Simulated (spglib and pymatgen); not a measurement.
Space group I4/mcm (No. 140); a = 5.539 Å, b = 5.539 Å, c = 10.358 Å, α = 90.00°, β = 90.00°, γ = 90.00°

```csv
atom,site,symmetry,x,y,z
Mn,16l,..m,0.1702,0.3298,0.1389
Mn,4c,4/m..,0.0000,0.0000,0.0000
B,8h,m.2m,0.3818,0.1182,0.0000
P,4a,422,0.0000,0.0000,0.2500
```

List the spots of the zero-order Laue zone for the beam along [101].

one of each Friedel pair, out to 0.95 1/Å (kinematic intensities, thin crystal, no double diffraction; above 0.5 % of the strongest):

```tsv
hkl	g (1/Å)	d (Å)	I (%)
020	0.361	2.769	5.8
2 0 -2	0.409	2.442	23
1 2 -1	0.415	2.409	100
1 -2 -1	0.415	2.409	100
3 2 -3	0.713	1.403	1.3
3 -2 -3	0.713	1.403	1.3
040	0.722	1.385	6.7
1 4 -1	0.751	1.332	71
1 -4 -1	0.751	1.332	71
4 0 -4	0.819	1.221	93
4 2 -4	0.895	1.117	5.3
4 -2 -4	0.895	1.117	5.3
3 4 -3	0.948	1.055	0.7
3 -4 -3	0.948	1.055	0.7
```

Structure: Materials Project mp-12633, relaxed with DFT. Analysis: spglib and pymatgen, 0.01 Å.
